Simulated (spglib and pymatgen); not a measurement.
**TiGaNi$_{6}$: a form to analyse**

This cell was written in a non-standard basis with a shifted origin.

```cif
data_GaNi6Ti
_chemical_formula_sum 'Ga1 Ni6 Ti1'
_space_group_name_H-M_alt 'P 1'
_space_group_IT_number 1
_cell_length_a 3.56507
_cell_length_b 8.66407
_cell_length_c 7.89661
_cell_angle_alpha 122.676
_cell_angle_beta 63.162
_cell_angle_gamma 65.702
loop_
_space_group_symop_operation_xyz
  'x, y, z'
loop_
_atom_site_label
_atom_site_type_symbol
_atom_site_fract_x
_atom_site_fract_y
_atom_site_fract_z
_atom_site_occupancy
Ga1 Ga 0.28828 0.17906 0.30733 1
Ni1 Ni 0.28828 0.67906 0.30733 1
Ni2 Ni 0.03638 0.17906 0.05923 1
Ni3 Ni 0.78828 0.67906 0.80733 1
Ni4 Ni 0.53638 0.67906 0.55923 1
Ni5 Ni 0.04018 0.67906 0.05543 1
Ni6 Ni 0.54018 0.17906 0.55543 1
Ti1 Ti 0.78828 0.17906 0.80733 1
```

### Question
What is the symmetry of this crystal? Give space group, standard cell and sites.

### Answer
Tetragonal, point group 4/mmm, Pearson symbol tP8; the primitive cell holds 8 atoms. Sites, in one of the equivalent choices of origin:

Space group P4/mmm (No. 123); a = 3.565 Å, b = 3.565 Å, c = 7.046 Å, α = 90.00°, β = 90.00°, γ = 90.00°

| atom | site | symmetry | x | y | z |
|---|---|---|---|---|---|
| Ti | 1b | 4/mmm | 0.0000 | 0.0000 | 0.5000 |
| Ga | 1a | 4/mmm | 0.0000 | 0.0000 | 0.0000 |
| Ni | 1c | 4/mmm | 0.5000 | 0.5000 | 0.0000 |
| Ni | 1d | 4/mmm | 0.5000 | 0.5000 | 0.5000 |
| Ni | 4i | 2mm. | 0.0000 | 0.5000 | 0.2481 |

The structure is the DFT-relaxed one (GGA, GGA+U or r2SCAN) of Materials Project entry mp-1216876. Worked out with spglib and pymatgen to 0.01 Å.
